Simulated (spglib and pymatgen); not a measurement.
Space group I4/mcm (No. 140); a = b = 8.9917 Å, c = 15.8166 Å, α = β = γ = 90.00°

```
atom  site  symmetry       x       y       z
----  ----  --------  ------  ------  ------
Sr      4c     4/m..  0.0000  0.0000  0.0000
Sr     16l       ..m  0.1705  0.3295  0.1457
Tl      4a       422  0.0000  0.0000  0.2500
Tl      8h      m.2m  0.3767  0.1233  0.0000
```

The cell is strained by +2 % along [001]; perpendicular directions and fractional coordinates are kept.

Which space group has the crystal after this change?

Tetragonal, point group 4/mmm (order 16, from 16), Pearson symbol tI32. Geometry alone; nothing is said of energy. Sites in one of the equivalent settings:

Space group I4/mcm (No. 140); a = b = 8.9917 Å, c = 16.1330 Å, α = β = γ = 90.00°

```
atom  site  symmetry       x       y       z
----  ----  --------  ------  ------  ------
Sr      4c     4/m..  0.0000  0.0000  0.0000
Sr     16l       ..m  0.1705  0.3295  0.1457
Tl      4a       422  0.0000  0.0000  0.2500
Tl      8h      m.2m  0.3767  0.1233  0.0000
```

Coordinates from mp-1106120 of the Materials Project (computed, not measured). Worked out with spglib and pymatgen to 0.01 Å.
